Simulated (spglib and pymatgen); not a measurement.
**Ho$_{2}$Co$_{7}$B$_{3}$ in P6/mmm**

Space group P6/mmm (No. 191); a = 4.9989 Å, b = 4.9989 Å, c = 12.8023 Å, α = 90.00°, β = 90.00°, γ = 120.00°

```
atom  site  symmetry       x       y       z
----  ----  --------  ------  ------  ------
Ho      1b     6/mmm  0.0000  0.0000  0.5000
Ho      2e       6mm  0.0000  0.0000  0.2607
Ho      1a     6/mmm  0.0000  0.0000  0.0000
Co      2c      -6m2  0.3333  0.6667  0.0000
Co      6i       2mm  0.5000  0.5000  0.3837
Co      6i       2mm  0.5000  0.5000  0.1539
B       4h       3m.  0.3333  0.6667  0.2680
B       2d      -6m2  0.3333  0.6667  0.5000
```

Q: Describe the stacking of atomic layers parallel to (100) and the surface mesh of an ideal cut.

A: Surface mesh 4.999 Å × 12.802 Å, angle 90.0°, area 64.00 Å². The stacking repeats (up to a lateral shift) every 4.329 Å. Layers (atoms within 0.1 Å grouped), per mesh:

```csv
layer,height (Å),atoms,gap to next (Å)
1,0.00,Co4 Ho4,1.44
2,1.44,B3 Co,0.72
3,2.16,Co8,0.72
4,2.89,B3 Co,1.44
```

Coordinates from mp-976597 of the Materials Project (computed, not measured). (spglib and pymatgen; tolerance 0.01 Å.)
